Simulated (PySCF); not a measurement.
Gas-phase reaction: 6 GeHCl + H₂ = Ge₃H₈ + 3 GeCl₂

Method: PySCF energies plus ideal-gas RRHO corrections (1 bar). † marks an energy on the PBE0/def2-TZVP geometry and frequencies; other levels use their own. 6-31G* has spherical d functions here. All species are closed-shell singlets. B3LYP is the form with VWN-RPA correlation. Ge: all electrons, no relativistic terms. GeHCl: computed as isolated molecules; such fragments, hydroxides, amides, oligomers or adducts are transient or little studied in the gas.

| level | ΔH°(298 K), kJ |
|---|---|
| B3LYP/6-31G* | -521 |
| HF/def2-TZVP† | -515 |
| PBE/def2-SVP | -607 |
| PBE0/def2-SVP† | ? |
| LDA/def2-TZVP† | ? |

**Question.** Complete the blanks.

**Answer.** 
- PBE0/def2-SVP†, ΔH°(298 K), kJ: -636
- LDA/def2-TZVP†, ΔH°(298 K), kJ: -714
